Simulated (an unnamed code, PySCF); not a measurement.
This triplet lies 0.13 eV above the relaxed singlet at the level frozen-core CCSD(T)/cc-pVTZ // B3LYP-D3(BJ)/def2-TZVP (unnamed code); other levels give the other order.

Cartesian coordinates (Å):
```xyz
8

C     -1.6927     0.2283    -0.2874
Ge    -0.0902    -0.9506    -0.4281
Al     2.1292    -0.3320     0.3607
H     -2.0703     0.4693    -1.2812
H     -1.4157     1.1511     0.2250
H     -2.4803    -0.2722     0.2759
H      2.3306     1.0887     1.0310
H      3.2893    -1.3826     0.1706
```
Charge 0, spin multiplicity 3.

Problem. Estimate the dipole moment, highest occupied spin orbital and total energy that PBE-D3(BJ)/def2-TZVP // B3LYP-D3(BJ)/def2-TZVP in PySCF returns for this input.

Solution. 
```
Property                               Value
-----------------------------  -------------
dipole moment                         1.35 D
highest occupied spin orbital       -4.72 eV
total energy                   -2359.9959 Ha
```
